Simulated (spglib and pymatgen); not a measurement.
Space group P4/mnc (No. 128); a = 8.1085 Å, b = 8.1085 Å, c = 12.2723 Å, α = 90.00°, β = 90.00°, γ = 90.00°

```json
[
 {"atom": "Rb", "site": "4d", "symmetry": "2.22", "x": "0.0000", "y": "0.5000", "z": "0.2500"},
 {"atom": "Te", "site": "2a", "symmetry": "4/m..", "x": "0.0000", "y": "0.0000", "z": "0.0000"},
 {"atom": "I", "site": "4e", "symmetry": "4..", "x": "0.0000", "y": "0.0000", "z": "0.2420"},
 {"atom": "I", "site": "8h", "symmetry": "m..", "x": "0.2034", "y": "0.3031", "z": "0.0000"}
]
```

### Question
Generate every atomic position in the conventional cell.

### Answer
18 atoms, in fractional coordinates:

```tsv
atom	x	y	z
Rb	0.0000	0.5000	0.2500
Rb	0.0000	0.5000	0.7500
Rb	0.5000	0.0000	0.2500
Rb	0.5000	0.0000	0.7500
Te	0.0000	0.0000	0.0000
Te	0.5000	0.5000	0.5000
I	0.0000	0.0000	0.2420
I	0.0000	0.0000	0.7580
I	0.5000	0.5000	0.2580
I	0.5000	0.5000	0.7420
I	0.1969	0.2966	0.5000
I	0.2034	0.3031	0.0000
I	0.2966	0.8031	0.5000
I	0.3031	0.7966	0.0000
I	0.6969	0.2034	0.0000
I	0.7034	0.1969	0.5000
I	0.7966	0.6969	0.0000
I	0.8031	0.7034	0.5000
```

Coordinates from mp-28070 of the Materials Project (computed, not measured). Analysis: spglib and pymatgen, 0.01 Å.
